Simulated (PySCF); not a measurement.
Gas-phase reaction: 2 Al(CH₃)₃ ⇌ Al₂H₆ + C₃H₈ + C₃H₄ (allene)

Method: PySCF energies plus ideal-gas RRHO corrections (1 bar). † marks an energy on the PBE0/def2-TZVP geometry and frequencies; other levels use their own. MP2 freezes the core. 6-31G* has spherical d functions here. All species are closed-shell singlets. B3LYP is the form with VWN-RPA correlation. Methyl groups turn as free rotors in Al(CH₃)₃. Al₂H₆: computed as isolated molecules; such fragments, hydroxides, amides, oligomers or adducts are transient or little studied in the gas. MP2 isn't extrapolated to the basis-set limit; its ΔH°(298 K) is 294.5 kJ in def2-SVP and 339.9 kJ in def2-TZVPP. The harmonic model lacks anharmonicity and excited electronic states, which grow with temperature; levels with a mode under 35 cm⁻¹ are left out. Internal rotation in C₃H₈ is treated as a harmonic vibration of one conformer, which makes the entropy rough.

```
level               ΔE electronic, kJ  ΔH°(298 K), kJ  ΔS°(298 K), J/K  ΔG°(1200 K), kJ
------------------  -----------------  --------------  ---------------  ---------------
B3LYP/6-31G*                      303             276               92              163
B3LYP/def2-TZVP†                  315             290               90              181
BLYP/def2-TZVP†                   297             273               90              164
MP2/def2-TZVPP†                   364             340               90              231
PBE0/def2-QZVP†                   352             328               90              219
PBE0/def2-SVP†                    335             311               90              202
PBE0/def2-TZVP                    346             321               90              212
r2SCAN/def2-TZVP†                 345             321               90              212
LDA/def2-TZVP†                    354             330               90              221
ωB97X-V/def2-TZVP†                340             316               90              207
```
ΔH° is lowest at BLYP/def2-TZVP† and highest at MP2/def2-TZVPP†. No reference value is set beside these.
